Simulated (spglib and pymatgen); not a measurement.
```cif
data_EuO8Re2
_chemical_formula_sum 'Eu1 Re2 O8'
_space_group_name_H-M_alt 'P-3'
_space_group_IT_number 147
_space_group_name_Hall '-P 3'
_cell_length_a 6.37236
_cell_length_b 6.37236
_cell_length_c 6.52461
_cell_angle_alpha 90.000
_cell_angle_beta 90.000
_cell_angle_gamma 120.000
loop_
_atom_site_label
_atom_site_type_symbol
_atom_site_symmetry_multiplicity
_atom_site_Wyckoff_symbol
_atom_site_fract_x
_atom_site_fract_y
_atom_site_fract_z
_atom_site_occupancy
Eu1 Eu 1 b 0.00000 0.00000 0.50000 1
Re1 Re 2 d 0.66667 0.33333 0.19768 1
O1 O 6 g 0.36845 0.22311 0.28699 1
O2 O 2 d 0.33333 0.66667 0.06811 1
```

Q: What layers does a cut along (012) meet, and what is the surface unit cell?

A: Surface mesh 6.372 Å × 12.822 Å, angle 90.0°, area 81.70 Å². The stacking repeats (up to a lateral shift) every 2.808 Å. Layers (atoms within 0.1 Å grouped), per mesh:

```
layer  height (Å)  atoms  formal charge  gap to next (Å)
-----  ----------  -----  -------------  ---------------
1            0.01   O Re             +5             0.21
2            0.22     O3             -6             0.57
3            0.79     Eu             +2             0.57
4            1.36     O3             -6             0.21
5            1.56   Re O             +5             1.26
```

With formal charges Eu +2, Re +7, O -2: the layers are charged, but a repeat unit that starts at layer 1 has no dipole, Tasker type II (non-polar for that cut).

The structure is the DFT-relaxed one (GGA, GGA+U or r2SCAN) of Materials Project entry mp-754760. By spglib and pymatgen, symprec 0.01 Å.
